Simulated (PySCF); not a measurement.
Gas-phase reaction: 2 SiCl2 + F2 + SiOCl2 → SiOF2 + 2 SiCl3

Energies from PySCF, thermal terms from the rigid-rotor harmonic-oscillator model, ideal gas at 1 bar. † marks an energy on the PBE0/def2-TZVP geometry and frequencies; other levels use their own. CCSD(T) freezes the core. 6-31G* has spherical d functions here. Open shells (unrestricted): SiCl3 (multiplicity 2); the rest are closed-shell singlets. SiOCl2, SiOF2: computed as isolated molecules; such fragments, hydroxides, amides, oligomers or adducts are transient or little studied in the gas. CCSD(T) isn't extrapolated to the basis-set limit; its ΔH°(298 K) is -688.6 kJ in def2-SVP and -744.5 kJ in def2-TZVPP. The harmonic model lacks anharmonicity and excited electronic states, which grow with temperature; levels with a mode under 35 cm⁻¹ are left out.

ΔH° and ΔS° at 298 K: BLYP/def2-TZVP† -676 kJ, -150 J/K; CCSD(T)/def2-SVP† -689 kJ, -150 J/K; HF/6-31G* -839 kJ, -154 J/K.

Q: With the heat capacities included, give log10 K (1 bar) at 600, 1000, 1600, 1800, 2000 K from BLYP/def2-TZVP†, CCSD(T)/def2-SVP†, HF/6-31G*.

A: 
```
T (K)  BLYP/def2-TZVP†  CCSD(T)/def2-SVP†  HF/6-31G*
-----  ---------------  -----------------  ---------
600               51.0               52.2       65.0
1000              27.6               28.3       35.9
1600              14.6               15.0       19.7
1800              12.2               12.5       16.7
2000              10.2               10.6       14.3
```
